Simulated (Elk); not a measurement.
# Worked example: self-consistent single point of TaTi (P1, 2 atoms in the cell) in Elk

Level of theory: PBEsol, all-electron FP-LAPW, Elk's shipped species files, APW+lo basis with extra local orbitals (Elk).

The input file:

```
tasks
  0

xctype
  22

tforce
  .true.

rgkmax
  7.5

gmaxvr
  18.0

lmaxapw
  10

lmaxo
  8

nxlo
  2

lorbcnd
  .true.

lradstp
  2

nrmtscf
  2.0

rmtscf
  0.89

lmaxi
  4

stype
  0

swidth
  0.00734986

avec
    3.0856865457   -4.3416363227    0.0000000000
    3.0856865457    4.3416363227    0.0000000000
    0.0000000000    0.0000000000    8.8517228321

sppath
  'species/'

atoms
  2   : nspecies
  'Ti.in'   : spfname
  1   : natoms; atposl, bfcmt below
  0.4920630000  0.4826910000  0.4993250000    0.0 0.0 0.0
  'Ta.in'   : spfname
  1   : natoms; atposl, bfcmt below
  0.0079370000  0.0173090000  0.0006750000    0.0 0.0 0.0

ngridk
  8 8 5
```

The program printed (abridged):

```
│ Elk code version 10.2.4 │

All units are atomic (Hartree, Bohr, etc.)

│ Ground-state run starting from atomic densities │

Lattice vectors :
   3.085686546      -4.341636323       0.000000000
   3.085686546       4.341636323       0.000000000
   0.000000000       0.000000000       8.851722832

Unit cell volume      :    237.1718009
Brillouin zone volume :    1.045867226

Muffin-tin inner radius fraction :   0.1000000000E-01

Nuclei treated as point charges

Species :    1 (Ti)
 parameters loaded from : Ti.in
 name : titanium
 nuclear charge    :   -22.00000000
 electronic charge :    22.00000000
 atomic mass :    87256.20310
 muffin-tin radius :    2.136000000
 number of radial points in muffin-tin :    999
 atomic positions (lattice), magnetic fields (Cartesian) :
   1 :   0.00000000  0.00000000  0.00000000    0.00000000  0.00000000  0.00000000

Species :    2 (Ta)
 parameters loaded from : Ta.in
 name : tantalum
 nuclear charge    :   -73.00000000
 electronic charge :    73.00000000
 atomic mass :    329847.8433
 muffin-tin radius :    2.492000000
 number of radial points in muffin-tin :   1399
 atomic positions (lattice), magnetic fields (Cartesian) :
   1 :   0.51587400  0.53461800  0.50135000    0.00000000  0.00000000  0.00000000

Total number of atoms per unit cell :    2

Spin treatment :
 spin-unpolarised

Number of Bravais lattice symmetries :    8
Number of crystal symmetries         :    1
Crystal has no inversion symmetry
Complex Hermitian eigensolver will be used

k-point grid :      8     8     5
k-point offset :    0.000000000       0.000000000       0.000000000
k-point set is reduced with full crystal symmetry group
Total number of k-points :      320

Muffin-tin radius times maximum |G+k| :    7.500000000
 using average radius
Maximum |G+k| for APW functions       :    3.241140882
Maximum (1/2)|G+k|²                   :    5.252497107
Maximum |G| for potential and density :    18.00000000
 potential will be trimmed for |G| > 2 gkmax
Constant for pseudocharge density :   11
Radial integration step length :    2

G-vector grid sizes :     32    32    54
Number of G-vectors :    23399

Maximum angular momentum used for
 APW functions                      :   10
 outer part of muffin-tin           :    8
 inner part of muffin-tin           :    4

Total nuclear charge    :   -95.00000000
Total core charge       :    56.00000000
Total valence charge    :    39.00000000
Total excess charge     :    0.000000000
Total electronic charge :    95.00000000

Effective Wigner radius, rₛ :   0.8415571462

Number of empty states         :    8
Total number of valence states :   28
Total number of core states    :   56

Conduction state local-orbitals added automatically
Total number of local-orbitals :  238

Exchange-correlation functional :     22     0     0
 PBEsol, Phys. Rev. Lett. 100, 136406 (2008)
 gradient requirement :    1
 generalised gradient approximation (GGA)

Smearing type :    0
 Gaussian
Smearing width :   0.7349860000E-02
Effective electronic temperature (K) :    2320.902224

Mixing type :    3
 Broyden mixing, J. Phys. A: Math. Gen. 17, L317 (1984)

Kohn-Sham potential initialised from atomic data
│ Self-consistent loop started │
│ Loop number : 1 │
 total energy                :     -16468.3830543
│ Loop number : 2 │
 total energy                :     -16468.7293171
RMS change in Kohn-Sham potential (target) :   0.1507964120     (  0.1000000000E-05)
Absolute change in total energy (target)   :   0.3462627581     (  0.1000000000E-03)
│ Loop number : 3 │
 total energy                :     -16469.0415770
RMS change in Kohn-Sham potential (target) :   0.1458204800     (  0.1000000000E-05)
Absolute change in total energy (target)   :   0.3988256325     (  0.1000000000E-03)
│ Loop number : 4 │
 total energy                :     -16470.8161537
RMS change in Kohn-Sham potential (target) :   0.1060976207     (  0.1000000000E-05)
Absolute change in total energy (target)   :    1.874283092     (  0.1000000000E-03)
│ Loop number : 5 │
 total energy                :     -16470.5353101
RMS change in Kohn-Sham potential (target) :   0.6861847896E-01 (  0.1000000000E-05)
Absolute change in total energy (target)   :   0.1877271283     (  0.1000000000E-03)
   [... lines left out ...]
Absolute change in total energy (target)   :   0.3737207189E-03 (  0.1000000000E-03)
│ Loop number : 14 │
 total energy                :     -16474.3631713
RMS change in Kohn-Sham potential (target) :   0.2916469957E-05 (  0.1000000000E-05)
Absolute change in total energy (target)   :   0.6034819780E-03 (  0.1000000000E-03)
│ Loop number : 15 │
 total energy                :     -16474.3634595
RMS change in Kohn-Sham potential (target) :   0.1036014757E-05 (  0.1000000000E-05)
Absolute change in total energy (target)   :   0.4390658687E-03 (  0.1000000000E-03)
│ Loop number : 16 │
 total energy                :     -16474.3634754
RMS change in Kohn-Sham potential (target) :   0.8907976929E-06 (  0.1000000000E-05)
Absolute change in total energy (target)   :   0.1256987380E-03 (  0.1000000000E-03)
│ Loop number : 17 │
 total energy                :     -16474.3634372
RMS change in Kohn-Sham potential (target) :   0.4692801052E-07 (  0.1000000000E-05)
Absolute change in total energy (target)   :   0.6815884262E-05 (  0.1000000000E-03)
Convergence targets achieved

│ Loop number : 18 │

Energies :
 Fermi                       :     0.394229151029
 sum of eigenvalues          :     -10049.2051076
 electron kinetic            :      18395.9636118
 core electron kinetic       :      17738.0059541
 Coulomb                     :     -34516.1488686
 Coulomb potential           :     -27979.1169175
 nuclear-nuclear             :     -1228.88998165
 electron-nuclear            :     -38595.4008564
 Hartree                     :      5308.14196944
 Madelung                    :     -20526.5904099
 xc potential                :     -466.051801890
 exchange                    :     -348.139701314
 correlation                 :     -6.03847925459
 total energy                :     -16474.3634374

Density of states at Fermi energy :    100.7157255
 (states/Hartree/unit cell)

Estimated indirect band gap :   0.2982930443E-03
 from k-point    246 to k-point     23
Estimated direct band gap   :   0.3604340345E-02
 at k-point     70

Charges :
 core                        :    56.00000000
 valence                     :    39.00000000
 interstitial                :    4.339571860
 muffin-tins (core leakage)
  species :    1 (Ti)
   atom    1                 :    19.81182476     (  0.1205457067E-07)
  species :    2 (Ta)
   atom    1                 :    70.84860338     (  0.1968061440E-05)
 total in muffin-tins        :    90.66042814
 total calculated charge     :    95.00007104
 total charge                :    95.00000000
 error                       :   0.7104412816E-04

│ Self-consistent loop stopped │

Forces :
 species :    1 (Ti)
  atom :    1
   Hellmann-Feynman          :     0.00787912   -0.00314963    0.00093838
   IBS                       :    -0.00155553    0.00340497   -0.00063281
   total force               :     0.00632359    0.00025534    0.00030557
   total magnitude           :     0.00633612
 species :    2 (Ta)
  atom :    1
   Hellmann-Feynman          :     0.00397005    0.00198631   -0.00873285
   IBS                       :    -0.01029364   -0.00224164    0.00842728
   total force               :    -0.00632359   -0.00025534   -0.00030557
   total magnitude           :     0.00633612
```

The run converged in 18 iterations. The count includes the last loop, which Elk runs after its targets are met.

The starting cell comes from a database of computed structures (which also holds hypothetical and non-ambient phases and stackings), without a prior relaxation at this level. Its atoms were displaced at random from the sites of space group no. 65. Spin-orbit coupling is off. Spin polarisation is off. Values depend on the basis (sphere radii, cutoffs, local orbitals), which need not be converged. The log's line on a gap gives a spacing of levels on this mesh, which the program prints for metals too.

Cost on one core of a shared machine: roughly 20 min.
